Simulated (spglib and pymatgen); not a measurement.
```yaml
crystal:
  lattice:
    - [-1.98439, 1.98439, 4.17387]
    - [1.98439, -1.98439, 4.17387]
    - [1.98439, 1.98439, -4.17387]
  atoms:
    - { symbol: Li, position: [0.00000, 0.00000, 0.00000] }
    - { symbol: Au, position: [0.75000, 0.25000, 0.50000] }
    - { symbol: Au, position: [0.25000, 0.75000, 0.50000] }
    - { symbol: Au, position: [0.50000, 0.50000, 0.00000] }
```

### Question
Convert this structure to an XYZ file.

### Answer

```xyz
4
Lattice="-1.9844 1.9844 4.1739 1.9844 -1.9844 4.1739 1.9844 1.9844 -4.1739" Properties=species:S:1:pos:R:3 pbc="T T T"
Li     0.0000     0.0000     0.0000
Au     0.0000     1.9844     2.0869
Au     1.9844     0.0000     2.0869
Au     0.0000     0.0000     4.1739
```

Structure: Materials Project mp-975909, relaxed with DFT. (spglib and pymatgen; tolerance 0.01 Å.)
